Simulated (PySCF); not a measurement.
Gas-phase reaction: 2 C3H6 (cyclic) = C2H2 (acetylene) + C4H10 (n-butane)

Computed with PySCF (xtb for GFN2) and rigid-rotor harmonic-oscillator thermochemistry at 1 bar. The comparison is the NASA 1993 polynomial table, which mixes measured and estimated data. S°(298 K) at PBE0/def2-TZVP differs from the NASA 1993 table for C4H10 (n-butane) (-9 J/mol/K); whether the harmonic model or the table's entry is off was not settled. † marks an energy on the PBE0/def2-TZVP geometry and frequencies; other levels use their own. 6-31G* has spherical d functions here. All species are closed-shell singlets. B3LYP is the form with VWN-RPA correlation. The harmonic model lacks anharmonicity and excited electronic states, which grow with temperature; levels with a mode under 35 cm⁻¹ are left out. Internal rotation in C4H10 (n-butane) is treated as a harmonic vibration of one conformer, which makes the entropy rough.

log10 K (1 bar standard state):

```
T (K)  table  B3LYP/6-31G*  B3LYP/def2-TZVP†  BLYP/def2-TZVP†  GFN2-xTB  HF/6-31G*
-----  -----  ------------  ----------------  ---------------  --------  ---------
500      2.5           0.1               1.6              3.0      -4.6        1.5
600      2.5           0.5               1.7              2.8      -3.5        1.5
800      2.5           0.9               1.8              2.6      -2.0        1.7
1000     2.6           1.2               1.9              2.5      -1.1        1.7
2500     2.7           1.9               2.2              2.4       1.1        2.0
```
Ten kJ in ΔG° is worth 1.04 decades in K at 500 K and 0.21 at 2500 K.
